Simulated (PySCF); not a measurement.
Gas-phase reaction: 2 AlCl + H + O → AlCl2OH + Al

Energies from PySCF, thermal terms from the rigid-rotor harmonic-oscillator model, ideal gas at 1 bar. † marks an energy on the PBE0/def2-TZVP geometry and frequencies; other levels use their own. CCSD(T) freezes the core. 6-31G* has spherical d functions here. Open shells (unrestricted): H (multiplicity 2), O (multiplicity 3, electronic degeneracy 9), Al (multiplicity 2, electronic degeneracy 6); the rest are closed-shell singlets. Spin-orbit splitting is ignored; it lowers the true energy and changes the entropy of O, Al. AlCl2OH: computed as isolated molecules; such fragments, hydroxides, amides, oligomers or adducts are transient or little studied in the gas. CCSD(T) isn't extrapolated to the basis-set limit; its ΔH°(298 K) is -685.0 kJ in def2-SVP and -732.1 kJ in def2-TZVPP. The harmonic model lacks anharmonicity and excited electronic states, which grow with temperature; levels with a mode under 35 cm⁻¹ are left out.

```json
[
 {"level": "CCSD(T)/def2-SVP†", "ΔE electronic, kJ": "-716", "ΔH°(298 K), kJ": "-685", "ΔS°(298 K), J/K": "-244", "ΔG°(1400 K), kJ": "-339"},
 {"level": "HF/6-31G*", "ΔE electronic, kJ": "-506", "ΔH°(298 K), kJ": "-473", "ΔS°(298 K), J/K": "-247", "ΔG°(1400 K), kJ": "-124"},
 {"level": "PBE0/def2-QZVP†", "ΔE electronic, kJ": "-769", "ΔH°(298 K), kJ": "-738", "ΔS°(298 K), J/K": "-244", "ΔG°(1400 K), kJ": "-392"},
 {"level": "PBE0/def2-SVP†", "ΔE electronic, kJ": "-754", "ΔH°(298 K), kJ": "-723", "ΔS°(298 K), J/K": "-244", "ΔG°(1400 K), kJ": "-377"},
 {"level": "LDA/def2-TZVP†", "ΔE electronic, kJ": "-896", "ΔH°(298 K), kJ": "-864", "ΔS°(298 K), J/K": "-244", "ΔG°(1400 K), kJ": "-519"},
 {"level": "ωB97X-V/def2-TZVP†", "ΔE electronic, kJ": "-778", "ΔH°(298 K), kJ": "-747", "ΔS°(298 K), J/K": "-244", "ΔG°(1400 K), kJ": "-401"}
]
```
ΔH° is lowest at LDA/def2-TZVP† and highest at HF/6-31G*. No reference value is set beside these.
